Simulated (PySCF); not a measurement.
Gas-phase reaction: GeH₂ + 2 GeH₃ → Ge₃H₈

Computed with PySCF and rigid-rotor harmonic-oscillator thermochemistry at 1 bar. † marks an energy on the PBE0/def2-TZVP geometry and frequencies; other levels use their own. MP2 freezes the core. 6-31G* has spherical d functions here. Open shells (unrestricted): GeH₃ (multiplicity 2); the rest are closed-shell singlets. Ge: all electrons, no relativistic terms. GeH₂, GeH₃: computed as isolated molecules; such fragments, hydroxides, amides, oligomers or adducts are transient or little studied in the gas. MP2 isn't extrapolated to the basis-set limit; its ΔH°(298 K) is -481.3 kJ in def2-SVP and -515.7 kJ in def2-TZVPP. The harmonic model lacks anharmonicity and excited electronic states, which grow with temperature; levels with a mode under 35 cm⁻¹ are left out. Internal rotation in Ge₃H₈ is treated as a harmonic vibration of one conformer, which makes the entropy rough.

ΔH° and ΔS° at 298 K: HF/6-31G* -370 kJ, -297 J/K; HF/def2-TZVP† -364 kJ, -293 J/K; MP2/def2-TZVPP† -516 kJ, -293 J/K.

### Question
With the heat capacities included, give log10 K (1 bar) at 800, 1000, 1600, 1800, 2500 K from HF/6-31G*, HF/def2-TZVP†, MP2/def2-TZVPP†.

### Answer
| T (K) | HF/6-31G* | HF/def2-TZVP† | MP2/def2-TZVPP† |
|---|---|---|---|
| 800 | 9.0 | 8.8 | 18.7 |
| 1000 | 4.3 | 4.2 | 12.1 |
| 1600 | -2.5 | -2.5 | 2.5 |
| 1800 | -3.7 | -3.7 | 0.7 |
| 2500 | -6.3 | -6.2 | -3.0 |
